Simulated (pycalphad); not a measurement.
## Effect of Zn content in Mg-Zn-Cu

CALPHAD calculation (pycalphad, COST 507 light-alloy database (1999)), 1 atm. The database dates from 1999; later assessments differ in places, in temperatures and in the compounds included. Phase fractions are per mole of atoms.

```
alloy                    liquidus (°C)  first solid  solidus (°C)                        phases at 302 °C
-----------------------  -------------  -----------  ------------  --------------------------------------
Mg-3.31Zn-1.6Cu (at.%)             610       HCP_A3           446             HCP_A3 0.94, LAVES_C15 0.06
Mg-6.61Zn-1.6Cu (at.%)             ___       HCP_A3           ___                                     ___
Mg-13.22Zn-1.6Cu (at.%)            521       HCP_A3           369  HCP_A3 0.75, MGZN 0.24, LAVES_C36 0.01
Mg-26.44Zn-1.6Cu (at.%)            421    LAVES_C36           353                  MGZN 0.52, HCP_A3 0.48
```

What belongs in the gaps?


- Mg-6.61Zn-1.6Cu (at.%), liquidus (°C): 582
- Mg-6.61Zn-1.6Cu (at.%), solidus (°C): 405
- Mg-6.61Zn-1.6Cu (at.%), phases at 302 °C: HCP_A3 0.90, LAVES_C36 0.10

Database names, with the compositions (at.%) that they take in these runs: LAVES_C15: Zn 39-44 Mg 33 Cu 22-28; LAVES_C36: Zn 49-54 Mg 33 Cu 12-17; MGZN: Zn 46-49 Mg 48 Cu 3-6. HCP_A3 is hcp.
